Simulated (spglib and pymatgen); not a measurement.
Ba3(LiSn2)4: monoclinic, a = 18.7240 Å, b = 6.7343 Å, c = 6.8833 Å, α = 90.00°, β = 98.29°, γ = 90.00°.

Problem. Compute d for (011) and (320) and their interplanar angle.

Solution. d(011) = 4.789 Å, d(320) = 2.956 Å, angle between normals 47.7°; both lie in the zone [-2 3 -3].

Problem. Compute d for (-2 3 2) and (3 -2 -1) and their interplanar angle.

Solution. d(-2 3 2) = 1.866 Å, d(3 -2 -1) = 2.783 Å, angle between normals 162.6°; both lie in the zone [1 4 -5].

Problem. Give the spacings of the planes (3 -1 3) and (122) and the angle between them.

Solution. d(3 -1 3) = 1.951 Å, d(122) = 2.345 Å, angle between normals 61.5°; both lie in the zone [-8 -3 7].

The structure is the DFT-relaxed one (GGA, GGA+U or r2SCAN) of Materials Project entry mp-30254. Worked out with spglib and pymatgen to 0.01 Å.
